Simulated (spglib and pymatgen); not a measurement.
## Y₂Co₂I in P6₃/mmc

Space group P6₃/mmc (No. 194); a = 3.985 Å, b = 3.985 Å, c = 17.001 Å, α = 90.00°, β = 90.00°, γ = 120.00°

```csv
atom,site,symmetry,x,y,z
Y,4e,3m.,0.0000,0.0000,0.1051
Co,4f,3m.,0.6667,0.3333,0.0040
I,2c,-6m2,0.3333,0.6667,0.2500
```

List all atoms of the conventional cell.

10 atoms, in fractional coordinates:

```json
[
 {"atom": "Y", "x": "0.0000", "y": "0.0000", "z": "0.1051"},
 {"atom": "Y", "x": "0.0000", "y": "0.0000", "z": "0.3949"},
 {"atom": "Y", "x": "0.0000", "y": "0.0000", "z": "0.6051"},
 {"atom": "Y", "x": "0.0000", "y": "0.0000", "z": "0.8949"},
 {"atom": "Co", "x": "0.3333", "y": "0.6667", "z": "0.5040"},
 {"atom": "Co", "x": "0.3333", "y": "0.6667", "z": "0.9960"},
 {"atom": "Co", "x": "0.6667", "y": "0.3333", "z": "0.0040"},
 {"atom": "Co", "x": "0.6667", "y": "0.3333", "z": "0.4960"},
 {"atom": "I", "x": "0.3333", "y": "0.6667", "z": "0.2500"},
 {"atom": "I", "x": "0.6667", "y": "0.3333", "z": "0.7500"}
]
```

Structure: Materials Project mp-1205726, relaxed with DFT. (spglib and pymatgen; tolerance 0.01 Å.)
